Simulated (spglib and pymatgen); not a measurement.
Space group Cmcm (No. 63); a = 5.2745 Å, b = 7.9268 Å, c = 6.4501 Å, α = 90.00°, β = 90.00°, γ = 90.00°

```
atom  site  symmetry       x       y       z
----  ----  --------  ------  ------  ------
Fe      4a     2/m..  0.0000  0.0000  0.0000
P       4c       m2m  0.0000  0.3466  0.2500
O       8f       m..  0.0000  0.2400  0.0527
O       8g       ..m  0.2427  0.4631  0.2500
```

In the conventional cell, repeated periodically, the P atom at (0.0000, 0.3466, 0.2500) of the first cell is removed; no atom relaxes.

Problem. Give the symmetry of the changed crystal and its independent sites.

Solution. Orthorhombic, point group mm2 (order 4, from 8), Pearson symbol oP23. Geometry alone; nothing is said of energy. Sites in one of the equivalent settings:

Space group Pmm2 (No. 25); a = 5.274 Å, b = 6.450 Å, c = 7.927 Å, α = β = γ = 90.00°

```json
[
 {"atom": "Fe", "site": "2g", "symmetry": "m..", "x": "0.0000", "y": "0.2500", "z": "0.0000"},
 {"atom": "P", "site": "1c", "symmetry": "mm2", "x": "0.5000", "y": "0.0000", "z": "0.8466"},
 {"atom": "P", "site": "1d", "symmetry": "mm2", "x": "0.5000", "y": "0.5000", "z": "0.1534"},
 {"atom": "O", "site": "2h", "symmetry": "m..", "x": "0.5000", "y": "0.1973", "z": "0.7400"},
 {"atom": "O", "site": "2h", "symmetry": "m..", "x": "0.5000", "y": "0.3027", "z": "0.2600"},
 {"atom": "O", "site": "2e", "symmetry": ".m.", "x": "0.2573", "y": "0.0000", "z": "0.9631"},
 {"atom": "O", "site": "2f", "symmetry": ".m.", "x": "0.2573", "y": "0.5000", "z": "0.0369"},
 {"atom": "Fe", "site": "2h", "symmetry": "m..", "x": "0.5000", "y": "0.2500", "z": "0.5000"},
 {"atom": "P", "site": "1a", "symmetry": "mm2", "x": "0.0000", "y": "0.0000", "z": "0.3466"},
 {"atom": "O", "site": "2g", "symmetry": "m..", "x": "0.0000", "y": "0.1973", "z": "0.2400"},
 {"atom": "O", "site": "2g", "symmetry": "m..", "x": "0.0000", "y": "0.3027", "z": "0.7600"},
 {"atom": "O", "site": "2e", "symmetry": ".m.", "x": "0.2427", "y": "0.0000", "z": "0.4631"},
 {"atom": "O", "site": "2f", "symmetry": ".m.", "x": "0.2427", "y": "0.5000", "z": "0.5369"}
]
```

The structure is the DFT-relaxed one (GGA, GGA+U or r2SCAN) of Materials Project entry mp-25303. Worked out with spglib and pymatgen to 0.01 Å.
